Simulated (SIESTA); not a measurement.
SIESTA 5.4.2, DFT, PBE, numerical atomic orbitals DZP, PseudoDojo PBE standard norm-conserving (rewritten from UPF to PSML): CaMgAsO4F (from the phase in space group 9, mp-558016) (O8F2Mg2Ca2As2), 16 atoms. Basis and mesh were picked for this test and aren't claimed converged.

| Quantity | Value |
|---|---|
| cell | 5.66, 5.66, 7.21 Å; 103.9, 103.9, 106.2° |
| task | scf |
| k mesh | 4×4×4 |
| PAO.BasisSize | DZP |
| PAO.EnergyShift | 0.01 Ry |
| MeshCutoff | 300 Ry |
| ElectronicTemperature | 300 K |
| MaxSCFIterations | 200 |
| SCF.DM.Tolerance | 0.0001 |
| Diag.ParallelOverK | true |
| SolutionMethod | diagon (default) |
| Diag.Algorithm | Divide-and-Conquer (default) |
| SCF.H.Tolerance | 0.001 eV (default) |
| k-points | 44 |
| basis orbitals | 202 |
| electrons | 132 |
| real-space mesh | 54×54×72 |

Settings of this run: SCF.Mixer.Method = Pulay, SCF.Mixer.Weight = 0.02, SCF.Mixer.History = 6, SCF.Mix = Hamiltonian, SCF.Mixer.Restart = 0, SCF.Mixer.Variant = stable; 2 ranks.

| iteration | FreeEng (eV) | dDmax | dHmax (eV) |
|---|---|---|---|
| 1 | -16041.942167 | 1.676057 | 11.541637 |
| 2 | -16043.398158 | 0.010763 | 11.035594 |
| 3 | -16056.150197 | 0.210523 | 2.517061 |
| 4 | -16056.113187 | 0.033170 | 2.516904 |
| 5 | -16056.324625 | 0.046102 | 0.759874 |
| 6 | -16056.100522 | 0.025401 | 1.105728 |
| 7 | -16056.361350 | 0.026021 | 0.303255 |
| 8 | -16056.376339 | 0.006430 | 0.101567 |
| 9 | -16056.376793 | 0.001858 | 0.015147 |
| 10 | -16056.376830 | 0.000794 | 0.009128 |
| 11 | -16056.376847 | 0.000170 | 0.008040 |
| 12 | -16056.376852 | 0.000141 | 0.008519 |
| 13 | -16056.376853 | 0.000044 | 0.008262 |
| 14 | -16056.376859 | 0.000255 | 0.005405 |
| 15 | -16056.376863 | 0.000227 | 0.002650 |
| 16 | -16056.376863 | 0.000010 | 0.002502 |
| 17 | -16056.376863 | 0.000076 | 0.001890 |
| 18 | -16056.376863 | 0.000048 | 0.001142 |
| 19 | -16056.376863 | 0.000006 | 0.001281 |
| 20 | -16056.376863 | 0.000019 | 0.001466 |
| 21 | -16056.376863 | 0.000012 | 0.001184 |
| 22 | -16056.376863 | 0.000019 | 0.000618 |

It converged after 22 SCF iterations.

**Question.** Which change of one setting makes this cycle converge in far fewer steps?

**Answer.** This is not unique; one that fits is SCF.Mixer.Weight = 0.8 (9 SCF iterations) or SCF.Mixer.Weight = 0.35 (9 SCF iterations) or SCF.Mixer.Weight = 0.25 (10 SCF iterations) or SCF.Mixer.Weight = 0.5 (10 SCF iterations) or SCF.Mixer.Weight = 0.15 (12 SCF iterations), all else kept. The other changes of this size gave: SCF.Mixer.Weight = 0.01 (19). The first change moves the result by: energy equal as printed, forces (largest component) 0.25 meV/Å, pressure 0.0010 GPa. Counts are of single runs.
